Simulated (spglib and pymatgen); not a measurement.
```cif
data_Mn2Mo2N4
_chemical_formula_sum 'Mn2 Mo2 N4'
_space_group_name_H-M_alt 'P63/mmc'
_space_group_IT_number 194
_space_group_name_Hall '-P 6c 2c'
_cell_length_a 2.92496
_cell_length_b 2.92496
_cell_length_c 11.11290
_cell_angle_alpha 90.000
_cell_angle_beta 90.000
_cell_angle_gamma 120.000
loop_
_atom_site_label
_atom_site_type_symbol
_atom_site_symmetry_multiplicity
_atom_site_Wyckoff_symbol
_atom_site_fract_x
_atom_site_fract_y
_atom_site_fract_z
_atom_site_occupancy
Mn1 Mn 2 a 0.00000 0.00000 0.00000 1
Mo1 Mo 2 b 0.00000 0.00000 0.25000 1
N1 N 4 f 0.33333 0.66667 0.13343 1
```

Problem. Do the factor-group analysis of the Γ-point phonons.

Solution. Point group 6/mmm, 8 atoms in the primitive cell, 24 modes. Γ = A1g + 2B1g + E1g + 2E2g + 3A2u + 2B2u + 3E1u + 2E2u. Acoustic: A2u + E1u. IR active: 2A2u + 2E1u. Raman active: A1g + E1g + 2E2g. Silent: 2B1g + 2B2u + 2E2u. (Labels as in phonopy's character tables, standard setting.)

The structure is the DFT-relaxed one (GGA, GGA+U or r2SCAN) of Materials Project entry mp-9374. By spglib and pymatgen, symprec 0.01 Å.
